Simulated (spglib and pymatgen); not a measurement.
**PrFeGe3 in I4mm**

Space group I4mm (No. 107); a = b = 4.3056 Å, c = 9.9365 Å, α = β = γ = 90.00°

| atom | site | symmetry | x | y | z |
|---|---|---|---|---|---|
| Pr | 2a | 4mm | 0.0000 | 0.0000 | 0.9981 |
| Fe | 2a | 4mm | 0.0000 | 0.0000 | 0.6650 |
| Ge | 2a | 4mm | 0.0000 | 0.0000 | 0.4387 |
| Ge | 4b | 2mm. | 0.0000 | 0.5000 | 0.2546 |

### Question
Expand the sites to the full conventional cell.

### Answer
10 atoms, in fractional coordinates:

```tsv
atom	x	y	z
Pr	0.0000	0.0000	0.9981
Pr	0.5000	0.5000	0.4981
Fe	0.0000	0.0000	0.6650
Fe	0.5000	0.5000	0.1650
Ge	0.0000	0.0000	0.4387
Ge	0.5000	0.5000	0.9387
Ge	0.0000	0.5000	0.2546
Ge	0.0000	0.5000	0.7546
Ge	0.5000	0.0000	0.2546
Ge	0.5000	0.0000	0.7546
```

Coordinates from mp-1069147 of the Materials Project (computed, not measured). Worked out with spglib and pymatgen to 0.01 Å.
